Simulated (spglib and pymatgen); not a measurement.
# Eu$_{2}$TaAlO$_{6}$ in Fm-3m

Space group Fm-3m (No. 225); a = b = c = 7.843 Å, α = β = γ = 90.00°

| atom | site | symmetry | x | y | z |
|---|---|---|---|---|---|
| Eu | 8c | -43m | 0.2500 | 0.2500 | 0.2500 |
| Ta | 4b | m-3m | 0.5000 | 0.5000 | 0.5000 |
| Al | 4a | m-3m | 0.0000 | 0.0000 | 0.0000 |
| O | 24e | 4m.m | 0.0000 | 0.0000 | 0.2446 |

Q: Generate every atomic position in the conventional cell.

A: 40 atoms, in fractional coordinates:

```tsv
atom	x	y	z
Eu	0.2500	0.2500	0.2500
Eu	0.2500	0.2500	0.7500
Eu	0.2500	0.7500	0.2500
Eu	0.2500	0.7500	0.7500
Eu	0.7500	0.2500	0.2500
Eu	0.7500	0.2500	0.7500
Eu	0.7500	0.7500	0.2500
Eu	0.7500	0.7500	0.7500
Ta	0.0000	0.0000	0.5000
Ta	0.0000	0.5000	0.0000
Ta	0.5000	0.0000	0.0000
Ta	0.5000	0.5000	0.5000
Al	0.0000	0.0000	0.0000
Al	0.0000	0.5000	0.5000
Al	0.5000	0.0000	0.5000
Al	0.5000	0.5000	0.0000
O	0.0000	0.0000	0.2446
O	0.0000	0.0000	0.7554
O	0.0000	0.2446	0.0000
O	0.0000	0.2554	0.5000
O	0.0000	0.5000	0.2554
O	0.0000	0.5000	0.7446
O	0.0000	0.7446	0.5000
O	0.0000	0.7554	0.0000
O	0.2446	0.0000	0.0000
O	0.2446	0.5000	0.5000
O	0.2554	0.0000	0.5000
O	0.2554	0.5000	0.0000
O	0.5000	0.0000	0.2554
O	0.5000	0.0000	0.7446
O	0.5000	0.2446	0.5000
O	0.5000	0.2554	0.0000
O	0.5000	0.5000	0.2446
O	0.5000	0.5000	0.7554
O	0.5000	0.7446	0.0000
O	0.5000	0.7554	0.5000
O	0.7446	0.0000	0.5000
O	0.7446	0.5000	0.0000
O	0.7554	0.0000	0.0000
O	0.7554	0.5000	0.5000
```

Coordinates from mp-1205947 of the Materials Project (computed, not measured). Worked out with spglib and pymatgen to 0.01 Å.
